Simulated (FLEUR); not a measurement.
# Collinear magnetic orders of CrRh3 with FLEUR, part 2 of 4

A self-consistent run ends on one state, which hangs on the start. Several orders of CrRh3 are started in FLEUR and their energies compared.

FLEUR MaX-R8.1; PBE; all-electron FLAPW, Dirac cores, scalar-relativistic bands.

So far, largest spin moment in the muffin-tin sphere (μB): step 2 (start 1: ferro +) 1.97.

## (3) Run 2 (antiferro q=(0,0,1/2) +-)

An opposed order shows whether neighbours prefer unlike signs.

This order needs a doubled cell of 8 atoms. The mesh is halved along the doubled vector, so that both cells sample the same points. The k list default-1 (kpts.xml, not shown) is a Γ-centred 8×8×4 mesh.

Input file inp.xml:

```
<?xml version="1.0" encoding="UTF-8" standalone="no"?>
<fleurInput fleurInputVersion="0.39">
   <comment>
      CrRh3
   </comment>
   <calculationSetup>
      <cutoffs Kmax="3.6" Gmax="10.8" GmaxXC="10.8" numbands="0"/>
      <scfLoop itmax="90" minDistance="0.00002" maxIterBroyd="15" imix="Anderson" alpha="0.05" precondParam="0.0" spinf="2.0" sdNocoIR="T"/>
      <coreElectrons ctail="T" frcor="F" kcrel="0" coretail_lmax="0"/>
      <xcFunctional name="pbe" relativisticCorrections="F"/>
      <magnetism jspins="2"/>
      <soc l_soc="F" theta="0.0" phi="0.0" spav="F"/>
      <expertModes spex="0" secvar="F"/>
      <geometryOptimization l_f="F" forcealpha="1.0" forcemix="BFGS" epsdisp="0.00001" epsforce="0.00001"/>
      <ldaU l_linMix="F" mixParam="0.05" spinf="1.0"/>
   </calculationSetup>
   <cell>
      <bzIntegration valenceElectrons="118.0" mode="hist" fermiSmearingEnergy="0.00183747">
         <kPointListSelection listName="default-1"/>
         <xi:include xmlns:xi="http://www.w3.org/2001/XInclude" href="kpts.xml"> </xi:include>
      </bzIntegration>
      <xi:include xmlns:xi="http://www.w3.org/2001/XInclude" href="sym.xml"> </xi:include>
      <bulkLattice scale="1.0">
         <bravaisMatrix>
            <row-1>    7.1631071504005668     0.0000000000000000     0.0000000000000000</row-1>
            <row-2>    0.0000000000000000     7.1631071504005668     0.0000000000000000</row-2>
            <row-3>    0.0000000000000000     0.0000000000000000    14.3262143008011336</row-3>
         </bravaisMatrix>
      </bulkLattice>
   </cell>
   <atomSpecies>
      <species name="Chromium (2.500" element="Cr" atomicNumber="24">
         <mtSphere radius="2.47" gridPoints="817" logIncrement="0.015"/>
         <atomicCutoffs lmax="10" lnonsphr="8"/>
         <electronConfig flipSpins="F">
            <coreConfig>(1s1/2) (2s1/2) (2p1/2) (2p3/2)</coreConfig>
            <valenceConfig>(3s1/2) (3p1/2) (3p3/2) (4s1/2) (3d3/2) (3d5/2)</valenceConfig>
            <stateOccupation state="(4s1/2)" spinUp="0.5" spinDown="0.5"/>
            <stateOccupation state="(3d3/2)" spinUp="1.0" spinDown="1.0"/>
            <stateOccupation state="(3d5/2)" spinUp="2.75" spinDown="0.25"/>
         </electronConfig>
         <energyParameters s="4" p="4" d="3" f="4"/>
         <lo type="SCLO" l="0" n="3" eDeriv="0"/>
         <lo type="SCLO" l="1" n="3" eDeriv="0"/>
      </species>
      <species name="Chromium (-2.500" element="Cr" atomicNumber="24">
         <mtSphere radius="2.47" gridPoints="817" logIncrement="0.015"/>
         <atomicCutoffs lmax="10" lnonsphr="8"/>
         <electronConfig flipSpins="F">
            <coreConfig>(1s1/2) (2s1/2) (2p1/2) (2p3/2)</coreConfig>
            <valenceConfig>(3s1/2) (3p1/2) (3p3/2) (4s1/2) (3d3/2) (3d5/2)</valenceConfig>
            <stateOccupation state="(4s1/2)" spinUp="0.5" spinDown="0.5"/>
            <stateOccupation state="(3d3/2)" spinUp="1.0" spinDown="1.0"/>
            <stateOccupation state="(3d5/2)" spinUp="0.25" spinDown="2.75"/>
         </electronConfig>
         <energyParameters s="4" p="4" d="3" f="4"/>
         <lo type="SCLO" l="0" n="3" eDeriv="0"/>
         <lo type="SCLO" l="1" n="3" eDeriv="0"/>
      </species>
      <species name="Rhodium (Rh)" element="Rh" atomicNumber="45">
         <mtSphere radius="2.47" gridPoints="817" logIncrement="0.016"/>
         <atomicCutoffs lmax="10" lnonsphr="8"/>
         <electronConfig flipSpins="F">
            <coreConfig>(1s1/2) (2s1/2) (2p1/2) (2p3/2) (3s1/2) (3p1/2) (3p3/2) (4s1/2) (3d3/2) (3d5/2)</coreConfig>
            <valenceConfig>(4p1/2) (4p3/2) (5s1/2) (4d3/2) (4d5/2)</valenceConfig>
            <stateOccupation state="(5s1/2)" spinUp="0.500000" spinDown="0.500000"/>
            <stateOccupation state="(4d3/2)" spinUp="1.600000" spinDown="1.600000"/>
            <stateOccupation state="(4d5/2)" spinUp="2.400000" spinDown="2.400000"/>
         </electronConfig>
         <energyParameters s="5" p="5" d="4" f="4"/>
         <lo type="SCLO" l="1" n="4" eDeriv="0"/>
      </species>
   </atomSpecies>
   <atomGroups>
      <atomGroup species="Chromium (2.500">
         <relPos label="                   1">.0000000000 .0000000000 .0000000000</relPos>
         <force calculate="T" relaxXYZ="TTT"/>
      </atomGroup>
      <atomGroup species="Chromium (-2.500">
         <relPos label="                   2">.0000000000 .0000000000 1.000/2.000</relPos>
         <force calculate="T" relaxXYZ="TTT"/>
      </atomGroup>
      <atomGroup species="Rhodium (Rh)">
         <relPos label="                   3">.0000000000 1.000/2.000 1.000/4.000</relPos>
         <relPos label="                   4">.0000000000 1.000/2.000 -1.000/4.000</relPos>
         <relPos label="                   7">1.000/2.000 .0000000000 1.000/4.000</relPos>
         <relPos label="                   8">1.000/2.000 .0000000000 -1.000/4.000</relPos>
         <force calculate="T" relaxXYZ="TTT"/>
      </atomGroup>
      <atomGroup species="Rhodium (Rh)">
         <relPos label="                   5">1.000/2.000 1.000/2.000 .0000000000</relPos>
         <force calculate="T" relaxXYZ="TTT"/>
      </atomGroup>
      <atomGroup species="Rhodium (Rh)">
         <relPos label="                   6">1.000/2.000 1.000/2.000 1.000/2.000</relPos>
         <force calculate="T" relaxXYZ="TTT"/>
      </atomGroup>
   </atomGroups>
   <output dos="F" band="F" slice="F">
      <bandDOS minEnergy="-.5*Htr" maxEnergy="0.5*Htr" sigma="0.015" storeEVData="T"/>
      <plotting iplot="0" polar="F">
         <plot TwoD="T" vec1="  1.0  0.0  0.0" vec2="  0.0  1.0  0.0" vec3="  0.0  0.0  1.0" zero="  0.0  0.0  0.0" file="plot"/>
      </plotting>
      <moessbauerParams electricFieldGradient="F" isomerShift="F" coreHyperfine="F" valenceHyperfine="F"/>
   </output>
</fleurInput>
```

Input file crystal.txt:

```
CrRh3
&input film=F cartesian=F /
3.79055306330  0.00000000000  0.00000000000
0.00000000000  3.79055306330  0.00000000000
0.00000000000  0.00000000000  7.58110612660
1.8897261246
1.0 1.0 1.0

8
24 0.00000000000  0.00000000000  0.00000000000 : 2.500
24 0.00000000000  0.00000000000  0.50000000000 : -2.500
45 0.00000000000  0.50000000000  0.25000000000
45 0.00000000000  0.50000000000  0.75000000000
45 0.50000000000  0.50000000000  0.00000000000
45 0.50000000000  0.50000000000  0.50000000000
45 0.50000000000  0.00000000000  0.25000000000
45 0.50000000000  0.00000000000  0.75000000000

&kpt div1=8 div2=8 div3=4 gamma=T /
```

The run is started by

```console
> OMP_NUM_THREADS=1 inpgen -f crystal.txt > inpgen.log  # inp.xml is then edited as shown
> OMP_NUM_THREADS=1 mpirun -n 4 fleur_MPI > fleur.log
```

Output:

```text
[banner, memory and clock lines left out]
Welcome to FLEUR        (www.flapw.de)
      MaX-Release 8.1          (www.max-centre.eu)

 ========== k-point set info ==========
 Selected k-point list: default-1
 k-point list type: mesh
 0 x 0 x 0
 Number of k points: 48

 ------------Calculation Setup---------------------------
 Number of PE/node        :            4
 Number of OMP-threads    :            1
 k-points in parallel     :            4
 pe's per k-point         :            1
 No of k-point loops      :           12
 Eigenvalue solver        :       lapack
 Number of basis functions:          652
 Approximate size of matrices (H+S) per k-point:         0.006 GB
 Iteration:     1   Distance:      38.26729492 me/bohr^3
 Iteration:     2   Distance:      20.63583975 me/bohr^3
 Iteration:     3   Distance:      16.16179006 me/bohr^3
 Iteration:     4   Distance:      10.52377684 me/bohr^3
 Iteration:     5   Distance:       5.81327142 me/bohr^3
 Iteration:     6   Distance:       7.64127721 me/bohr^3
 Iteration:     7   Distance:       1.05652065 me/bohr^3
 Iteration:     8   Distance:       0.98425675 me/bohr^3
 Iteration:     9   Distance:       0.80926809 me/bohr^3
 Iteration:    10   Distance:       0.69277269 me/bohr^3
[... 19 iterations left out ...]
 Iteration:    30   Distance:       0.00058550 me/bohr^3
 Iteration:    31   Distance:       0.00058061 me/bohr^3
 Iteration:    32   Distance:       0.00052600 me/bohr^3
 Iteration:    33   Distance:       0.00044519 me/bohr^3
 Iteration:    34   Distance:       0.00037774 me/bohr^3
 Iteration:    35   Distance:       0.00019272 me/bohr^3
 Iteration:    36   Distance:       0.00014541 me/bohr^3
 Iteration:    37   Distance:       0.00006029 me/bohr^3
 Iteration:    38   Distance:       0.00003949 me/bohr^3
 Iteration:    39   Distance:       0.00001766 me/bohr^3

 ********************************************************************
 Run finished successfully
 Stop message:
   all done
 ********************************************************************

--- out.xml (last complete iteration) ---
<iteration numberForCurrentRun="   39" overallNumber="   39">
         [... left out ...]
         <bandgap value="0.0033116708" units="eV"/>
         <sumValenceSingleParticleEnergies value="-46.1250834216" units="Htr"/>
         <FermiEnergy value="0.4421848264" units="Htr"/>
         <valenceDensity>
            <mtCharges spin="1">
               <mtCharge atomType="1" total="7.3946581" s="1.2040682" p="3.2104462" d="2.9421615" f="0.0282070"/>
               <mtCharge atomType="2" total="5.5863291" s="1.1896776" p="3.1939344" d="1.1653987" f="0.0274451"/>
               <mtCharge atomType="3" total="6.9189441" s="0.2051205" p="3.1808302" d="3.4980305" f="0.0265398"/>
               <mtCharge atomType="4" total="6.9078649" s="0.2025493" p="3.1782054" d="3.4896572" f="0.0286691"/>
               <mtCharge atomType="5" total="6.9318138" s="0.2073312" p="3.1810801" d="3.5100266" f="0.0253619"/>
            </mtCharges>
            <mtCharges spin="2">
               <mtCharge atomType="1" total="5.5863275" s="1.1896775" p="3.1939343" d="1.1653973" f="0.0274451"/>
               <mtCharge atomType="2" total="7.3946581" s="1.2040684" p="3.2104463" d="2.9421614" f="0.0282070"/>
               <mtCharge atomType="3" total="6.9189441" s="0.2051205" p="3.1808302" d="3.4980305" f="0.0265398"/>
               <mtCharge atomType="4" total="6.9318136" s="0.2073313" p="3.1810804" d="3.5100260" f="0.0253619"/>
               <mtCharge atomType="5" total="6.9078654" s="0.2025492" p="3.1782051" d="3.4896581" f="0.0286690"/>
            </mtCharges>
            <spinDependentCharge spin="1" total="59.0000006" interstitial="4.5035583" mtSpheres="54.4964423"/>
            <spinDependentCharge spin="2" total="58.9999994" interstitial="4.5035583" mtSpheres="54.4964410"/>
            <totalCharge value="118.0000000000"/>
         </valenceDensity>
         [... left out ...]
         <magneticMomentsInMTSpheres units="muBohr">
            <globalMagMoment atomType="1" vec="0.00000   0.00000   1.80833"/>
            <localMagMoment atomType="1" vec="0.00000   0.00000   1.80833"/>
            <globalMagMoment atomType="2" vec="0.00000   0.00000  -1.80833"/>
            <localMagMoment atomType="2" vec="0.00000   0.00000  -1.80833"/>
            <globalMagMoment atomType="3" vec="0.00000   0.00000   0.00000"/>
            <localMagMoment atomType="3" vec="0.00000   0.00000   0.00000"/>
            <globalMagMoment atomType="4" vec="0.00000   0.00000  -0.02395"/>
            <localMagMoment atomType="4" vec="0.00000   0.00000  -0.02395"/>
            <globalMagMoment atomType="5" vec="0.00000   0.00000   0.02395"/>
            <localMagMoment atomType="5" vec="0.00000   0.00000   0.02395"/>
         </magneticMomentsInMTSpheres>
         [... left out ...]
         <totalEnergy value="   -30813.4218258487" units="Htr">
            <sumOfEigenvalues value="   -18330.4517479121">
               <coreElectrons value="-18284.3266644905"/>
               <valenceElectrons value="-46.1250834216"/>
            </sumOfEigenvalues>
            <densityCoulombPotentialIntegral value="-49172.4146842654"/>
            <densityEffectivePotentialIntegral value="-50386.4596604644"/>
            <chargeDenXCDenIntegral value="-931.4233042907"/>
            <FockExchangeEnergyValence value="0.0000000000"/>
            <FockExchangeEnergyCore value="0.0000000000"/>
         [... left out ...]
            <tkbTimesEntropy value="0.0027887511"/>
            <freeEnergy value="-30813.4246145998"/>
            <extrapolationTo0K value="-30813.4232202243"/>
         </totalEnergy>
         <densityConvergence units="me/bohr^3">
            <chargeDensity spin="1" distance="0.0000102414"/>
            <chargeDensity spin="2" distance="0.0000120282"/>
            <overallChargeDensity distance="0.0000136876"/>
            <spinDensity distance="0.0000176571"/>
         </densityConvergence>
      </iteration>
```

It took 3.5 min on 4 MPI ranks of Intel Xeon 6975P-C (Granite Rapids), shared host; peak memory 0.52 GiB.

Spin moment in the muffin-tin sphere by atom:

```tsv
atom	spin moment in the muffin-tin sphere (μB)
Cr1	1.81
Cr2	-1.81
Rh3	0.00
Rh4	0.00
Rh5	-0.02
Rh6	0.02
Rh7	0.00
Rh8	0.00
```

Read from the output:

```
free energy                                                       : -838475.9987 eV
program's band gap on this mesh (in a metal only a level spacing) : 0.003312 eV
magnetization                                                     : 0 μB
final state                                                       : antiferromagnetic
```

It lies 80.9 meV a seeded atom over the first start, and its largest moment is 1.81 μB against 1.97 μB.

## (4) Start 3: antiferro q=(1/2,1/2,1/2) +-

Reversing part of the moments tests the sign of the couplings between them.

This order needs a doubled cell of 8 atoms. The mesh is halved along the doubled vector, so that both cells sample the same points. The k list default-1 (kpts.xml, not shown) is a Γ-centred 4×8×8 mesh.

Changes to inp.xml since step 3:

```diff
@@ -24,5 +24,5 @@
          <bravaisMatrix>
-            <row-1>    7.1631071504005668     0.0000000000000000     0.0000000000000000</row-1>
-            <row-2>    0.0000000000000000     7.1631071504005668     0.0000000000000000</row-2>
-            <row-3>    0.0000000000000000     0.0000000000000000    14.3262143008011336</row-3>
+            <row-1>   14.3262143008011336     0.0000000000000000     0.0000000000000000</row-1>
+            <row-2>    7.1631071504005668     7.1631071504005668     0.0000000000000000</row-2>
+            <row-3>    7.1631071504005668     0.0000000000000000     7.1631071504005668</row-3>
          </bravaisMatrix>
@@ -79,3 +79,3 @@
       <atomGroup species="Chromium (-2.500">
-         <relPos label="                   2">.0000000000 .0000000000 1.000/2.000</relPos>
+         <relPos label="                   2">1.000/2.000 .0000000000 .0000000000</relPos>
          <force calculate="T" relaxXYZ="TTT"/>
@@ -83,6 +83,4 @@
       <atomGroup species="Rhodium (Rh)">
-         <relPos label="                   3">.0000000000 1.000/2.000 1.000/4.000</relPos>
-         <relPos label="                   4">.0000000000 1.000/2.000 -1.000/4.000</relPos>
-         <relPos label="                   7">1.000/2.000 .0000000000 1.000/4.000</relPos>
-         <relPos label="                   8">1.000/2.000 .0000000000 -1.000/4.000</relPos>
+         <relPos label="                   3">1.000/2.000 1.000/2.000 1.000/2.000</relPos>
+         <relPos label="                   4">.0000000000 1.000/2.000 1.000/2.000</relPos>
          <force calculate="T" relaxXYZ="TTT"/>
@@ -90,7 +88,6 @@
       <atomGroup species="Rhodium (Rh)">
-         <relPos label="                   5">1.000/2.000 1.000/2.000 .0000000000</relPos>
-         <force calculate="T" relaxXYZ="TTT"/>
-      </atomGroup>
-      <atomGroup species="Rhodium (Rh)">
-         <relPos label="                   6">1.000/2.000 1.000/2.000 1.000/2.000</relPos>
+         <relPos label="                   5">.0000000000 1.000/2.000 .0000000000</relPos>
+         <relPos label="                   6">1.000/2.000 1.000/2.000 .0000000000</relPos>
+         <relPos label="                   7">.0000000000 .0000000000 1.000/2.000</relPos>
+         <relPos label="                   8">1.000/2.000 .0000000000 1.000/2.000</relPos>
          <force calculate="T" relaxXYZ="TTT"/>
```

Input file crystal.txt:

```
CrRh3
&input film=F cartesian=F /
7.58110612660  0.00000000000  0.00000000000
3.79055306330  3.79055306330  0.00000000000
3.79055306330  0.00000000000  3.79055306330
1.8897261246
1.0 1.0 1.0

8
24 0.00000000000  0.00000000000  0.00000000000 : 2.500
24 0.50000000000  0.00000000000  0.00000000000 : -2.500
45 0.50000000000  0.50000000000  0.50000000000
45 0.00000000000  0.50000000000  0.50000000000
45 0.00000000000  0.50000000000  0.00000000000
45 0.50000000000  0.50000000000  0.00000000000
45 0.00000000000  0.00000000000  0.50000000000
45 0.50000000000  0.00000000000  0.50000000000

&kpt div1=4 div2=8 div3=8 gamma=T /
```

Output:

```text
[banner, memory and clock lines left out]
Welcome to FLEUR        (www.flapw.de)
      MaX-Release 8.1          (www.max-centre.eu)

 ========== k-point set info ==========
 Selected k-point list: default-1
 k-point list type: mesh
 0 x 0 x 0
 Number of k points: 40

 [... set-up left out ...]
 Iteration:     1   Distance:      38.01490068 me/bohr^3
 Iteration:     2   Distance:      20.39457885 me/bohr^3
 Iteration:     3   Distance:      15.96868576 me/bohr^3
 Iteration:     4   Distance:       7.26898234 me/bohr^3
 Iteration:     5   Distance:       5.67071691 me/bohr^3
[...]
<sumOfEigenvalues value="   -18330.1340096948">
               <coreElectrons value="-18284.0915319394"/>
               <valenceElectrons value="-46.0424777554"/>
            </sumOfEigenvalues>
         [... left out ...]
            <freeEnergy value="-30813.4302085196"/>
            <extrapolationTo0K value="-30813.4290237821"/>
         </totalEnergy>
         <densityConvergence units="me/bohr^3">
            <chargeDensity spin="1" distance="0.0000070404"/>
            <chargeDensity spin="2" distance="0.0000072712"/>
            <overallChargeDensity distance="0.0000064722"/>
            <spinDensity distance="0.0000127665"/>
         </densityConvergence>
      </iteration>
```

It took 2.7 min on 4 MPI ranks; peak memory 0.49 GiB; 11 min of CPU time.

Spin moment in the muffin-tin sphere by atom:

```tsv
atom	spin moment in the muffin-tin sphere (μB)
Cr1	2.18
Cr2	-2.18
Rh3	0.00
Rh4	0.00
Rh5	0.00
Rh6	0.00
Rh7	0.00
Rh8	0.00
```

This step gave:

```yaml
free_energy: -838476.1510 eV
program_s_band_gap_on_this_mesh_in_a_metal_only_a_level_spacing: 4.47e-8 eV
magnetization: 0 μB
final_state: antiferromagnetic
```

It lies 4.79 meV a seeded atom over the first start, and its largest moment is 2.18 μB against 1.97 μB.

[end of part 2 of 4]

[Logs and program files are shortened in this print: banners, set-up blocks, solver, clock and traceback lines can be left out without a mark of their own.]

[Logs are printed without paths, hosts, clocks, repeated set-up lines and the standing remarks that a program may print on its own settings, such as how far it seeks lower states.]

[Hosts, paths, dates, database ids (printed as entryN), source tags and the programs' standing remarks are cut or masked in the printed files.]

[Where a cell is said to come from a database of computed structures, the database is the Materials Project.]
